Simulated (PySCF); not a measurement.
PySCF input file for C3H10N2Si, SMILES NC/C=N/C[SiH3], SMD-B3LYP/def2-SVP. The structure is a stationary point at B3LYP-D3(BJ)/def2-SVP. The structure was generated by enumeration; whether it is a known compound was not checked. Other conformers were not sampled.

```python
import numpy as np
from pyscf import gto, scf, dft
from pyscf.solvent import smd

mol = gto.M(
    atom='''
    N     3.16977103    0.79155147   -0.96058616
    C     2.23196762    0.56450503    0.13374937
    C     0.84151409    0.36866875   -0.40414641
    N     0.09117003   -0.57936271   -0.01991849
    C    -1.25306294   -0.66824025   -0.53639324
    Si   -2.49761852   -0.29385327    0.85661498
    H     3.32781621   -0.07607800   -1.47387087
    H     4.07706061    1.08413725   -0.60049855
    H     2.45978579   -0.28806360    0.80419270
    H     2.22128366    1.47428812    0.76298279
    H     0.52650554    1.10747335   -1.17247322
    H    -1.44974322    0.00753334   -1.39706958
    H    -1.45042724   -1.70238371   -0.87076656
    H    -3.88728551   -0.40613369    0.31980874
    H    -2.32807705   -1.25553870    1.98137802
    H    -2.27935935    1.09378896    1.35798122
    ''',
    basis='def2-SVP',
    charge=0,
    spin=0,
    max_memory=1600,
    verbose=3,
)
mf = dft.RKS(mol, xc='b3lyp').density_fit(auxbasis='def2-universal-jkfit')
mf.grids.level = 3
mf.conv_tol = 1e-9
mf.max_cycle = 100
mf.kernel()
res = {}
for name in ['water', 'ethylethanoate', 'dimethylsulfoxide']:
    s = mf.SMD()
    s.with_solvent.solvent, s.with_solvent.sasa_ng = name, 194
    s.kernel(mf.make_rdm1())
    res[name] = (s.e_tot, s.with_solvent.get_cds(), s.dip_moment(), s.mo_energy, s.converged)
    print(f'SMD {name}: dG(solv) = {(s.e_tot - mf.e_tot) * 627.509474:.3f} kcal/mol, of which CDS {res[name][1] * 627.509474:.3f}')
```

It prints:

```
converged SCF energy = -519.05890845309
converged SCF energy = -519.066070016168
Dipole moment(X, Y, Z, Debye):  1.26830,  0.23635, -0.81538
SMD water: dG(solv) = -4.494 kcal/mol, of which CDS 1.960
converged SCF energy = -519.066278187117
Dipole moment(X, Y, Z, Debye):  1.23520,  0.17801, -0.71235
SMD ethylethanoate: dG(solv) = -4.625 kcal/mol, of which CDS 0.292
converged SCF energy = -519.065396445486
Dipole moment(X, Y, Z, Debye):  1.26655,  0.23239, -0.80852
SMD dimethylsulfoxide: dG(solv) = -4.071 kcal/mol, of which CDS 2.288
```

The run converged.

Cost: around 5 core-minutes (rough).
